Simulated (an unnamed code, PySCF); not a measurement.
Two conformers of C4H11N (SMILES CCCCN), B3LYP-D3(BJ)/def2-TZVP minima.
Conformer 1 (charge 0, multiplicity 1):
```xyz
16

C      2.34304     0.14410    -0.03377
C      1.00861    -0.59395    -0.09332
C     -0.18800     0.30301     0.21489
C     -1.52756    -0.43285     0.15832
N     -2.71540     0.37075     0.44281
H      2.51282     0.56858     0.95868
H      3.17902    -0.52077    -0.25872
H      2.36901     0.96673    -0.75250
H      0.87962    -1.03696    -1.08631
H      1.02183    -1.43111     0.61234
H     -0.06591     0.74672     1.21004
H     -0.21001     1.13982    -0.49319
H     -1.65526    -0.87772    -0.83308
H     -1.51248    -1.26793     0.86508
H     -2.78605     1.14235    -0.21146
H     -2.65327     0.77922     1.36895
```
Conformer 2 (charge 0, multiplicity 1):
```xyz
16

C     -1.970     0.446     0.378
C     -1.149    -0.256    -0.703
C      0.342     0.089    -0.678
C      1.082    -0.402     0.569
N      2.521    -0.140     0.597
H     -1.856     1.531     0.312
H     -1.666     0.143     1.381
H     -3.032     0.217     0.275
H     -1.268    -1.341    -0.605
H     -1.555     0.005    -1.684
H      0.827    -0.346    -1.558
H      0.467     1.175    -0.762
H      0.651     0.050     1.465
H      0.935    -1.481     0.672
H      2.700     0.857     0.558
H      2.970    -0.548    -0.217
```

No zero-point or thermal terms.

Correlated levels freeze the cores.

Run with the unnamed code (Gaussian orbitals); PySCF for the dispersion terms. Each number belongs to the level named beside it.

```
level                     electronic energy of conformer 2 less that of conformer 1 (meV)
------------------------  ---------------------------------------------------------------
HF/cc-pVDZ                                                                           49.8
BLYP/def2-TZVPP                                                                      43.0
revPBE-D3(BJ)/def2-TZVPP                                                             26.4
BHLYP-D3(BJ)/def2-TZVPP                                                              29.7
BHLYP-D4/def2-TZVPP                                                                  29.8
CAM-B3LYP/def2-TZVPP                                                                    …
B2PLYP-D3(BJ)/def2-TZVPP                                                             29.1
MP2/cc-pVDZ                                                                          28.8
SCS-MP2/cc-pVDZ                                                                         …
```

Q: What belongs in the gaps?

A: 
- CAM-B3LYP/def2-TZVPP, electronic energy of conformer 2 less that of conformer 1 (meV): 38.3
- SCS-MP2/cc-pVDZ, electronic energy of conformer 2 less that of conformer 1 (meV): 32.1

The unnamed code is a quantum-chemistry and plane-wave program.
